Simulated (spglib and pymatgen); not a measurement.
# NaAsF6 structure problem

The cell below is in an arbitrary setting: basis, origin, orientation and order of atoms are not standard.

```cif
data_AsF6Na
_chemical_formula_sum 'As1 F6 Na1'
_space_group_name_H-M_alt 'P 1'
_space_group_IT_number 1
_cell_length_a 5.09663
_cell_length_b 9.86372
_cell_length_c 14.12188
_cell_angle_alpha 162.643
_cell_angle_beta 90.000
_cell_angle_gamma 104.972
loop_
_space_group_symop_operation_xyz
  'x, y, z'
loop_
_atom_site_label
_atom_site_type_symbol
_atom_site_fract_x
_atom_site_fract_y
_atom_site_fract_z
_atom_site_occupancy
As1 As 0.70077 0.10111 0.74999 1
F1 F 0.42870 0.11508 0.68790 1
F2 F 0.25889 0.93130 0.23205 1
F3 F 0.14265 0.27091 0.26792 1
F4 F 0.41472 0.25694 0.11581 1
F5 F 0.98682 0.94527 0.38416 1
F6 F 0.97284 0.08713 0.81207 1
Na1 Na 0.70077 0.10111 0.24999 1
```

Question: Reduce this cell to its standard setting and name the space group.

Answer: Trigonal, point group -3, Pearson symbol hR8; the primitive cell holds 8 atoms. Sites, in one of the equivalent choices of origin:

Space group R-3, hexagonal axes (No. 148); a = b = 5.0966 Å, c = 14.1219 Å, α = β = 90.00°, γ = 120.00°

```
atom  site  symmetry       x       y       z
----  ----  --------  ------  ------  ------
Na      3b       -3.  0.0000  0.0000  0.5000
As      3a       -3.  0.0000  0.0000  0.0000
F      18f         1  0.0047  0.2814  0.0714
```

Structure: Materials Project mp-1079088, relaxed with DFT. Analysis: spglib and pymatgen, 0.01 Å.
